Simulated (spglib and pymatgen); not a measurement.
## CuTeSe: a form to analyse

An unreduced description of a crystal follows.

```yaml
crystal:
  lattice:
    - [-2.50265, 5.80774, 0.98552]
    - [-5.16527, 3.73734, 6.42502]
    - [7.91729, 3.78735, -2.21384]
  atoms:
    - { symbol: Cu, position: [0.40293, 0.87395, 0.56840] }
    - { symbol: Cu, position: [0.44357, 0.33331, 0.54808] }
    - { symbol: Cu, position: [0.40293, 0.85363, 0.04808] }
    - { symbol: Cu, position: [0.40293, 0.35363, 0.06840] }
    - { symbol: Se, position: [0.26238, 0.12077, 0.94181] }
    - { symbol: Se, position: [0.79666, 0.08649, 0.17467] }
    - { symbol: Se, position: [0.79666, 0.85363, 0.44181] }
    - { symbol: Se, position: [0.79666, 0.35363, 0.67467] }
    - { symbol: Te, position: [0.03319, 0.61343, 0.93814] }
    - { symbol: Te, position: [0.03319, 0.85363, 0.67834] }
    - { symbol: Te, position: [0.03319, 0.35363, 0.43814] }
    - { symbol: Te, position: [0.55279, 0.59383, 0.17834] }
```

Question: What is the symmetry of this crystal? Give space group, standard cell and sites.

Answer: Cubic, point group 23, Pearson symbol cP12; the primitive cell holds 12 atoms. Sites, in one of the equivalent choices of origin:

Space group P2₁3 (No. 198); a = b = c = 6.4003 Å, α = β = γ = 90.00°

| atom | site | symmetry | x | y | z |
|---|---|---|---|---|---|
| Cu | 4a | .3. | 0.0102 | 0.0102 | 0.0102 |
| Te | 4a | .3. | 0.3799 | 0.3799 | 0.3799 |
| Se | 4a | .3. | 0.6164 | 0.6164 | 0.6164 |

The structure is the DFT-relaxed one (GGA, GGA+U or r2SCAN) of Materials Project entry mp-1225744. Analysis: spglib and pymatgen, 0.01 Å.
